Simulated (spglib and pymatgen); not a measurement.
Film: Ti3Pb, P6₃/mmc (No. 194), a = b = 5.9550 Å, c = 4.8058 Å, α = β = 90.00°, γ = 120.00°.

Substrate: AlN, P6₃mc (No. 186), a = b = 3.1286 Å, c = 5.0170 Å, α = β = 90.00°, γ = 120.00°; face (100).

Q: Find a small coincidence cell for low-index faces of Ti3Pb on AlN (100), and its misfit.

A: Several could match; the one computed here: lattice matching after Zur and McGill, cells up to 250 Å², about 3 % in length and 1 % in angle, strain as put on the film; geometry alone, chemistry at the interface ignored.

```json
[
 {"film face": "(001)", "film meshes": "none", "substrate meshes": "–", "area (Å²)": "–", "side 1 (Å)": "–", "side 2 (Å)": "–", "angle (°)": "–", "strain 1 (%)": "–", "strain 2 (%)": "–"},
 {"film face": "(100)", "film meshes": "8", "substrate meshes": "15", "area (Å²)": "235.4", "side 1 (Å)": "15.37", "side 2 (Å)": "15.64", "angle (°)": "78.3", "strain 1 (%)": "+0.4", "strain 2 (%)": "+2.2"},
 {"film face": "(110)", "film meshes": "2", "substrate meshes": "6", "area (Å²)": "94.2", "side 1 (Å)": "9.39", "side 2 (Å)": "10.03", "angle (°)": "90.0", "strain 1 (%)": "-2.3", "strain 2 (%)": "-2.7"},
 {"film face": "(101)", "film meshes": "none", "substrate meshes": "–", "area (Å²)": "–", "side 1 (Å)": "–", "side 2 (Å)": "–", "angle (°)": "–", "strain 1 (%)": "–", "strain 2 (%)": "–"}
]
```

AlN: Coordinates from mp-661 of the Materials Project (computed, not measured).

The structure is the DFT-relaxed one (GGA, GGA+U or r2SCAN) of Materials Project entry mp-866184. Worked out with spglib and pymatgen to 0.01 Å.
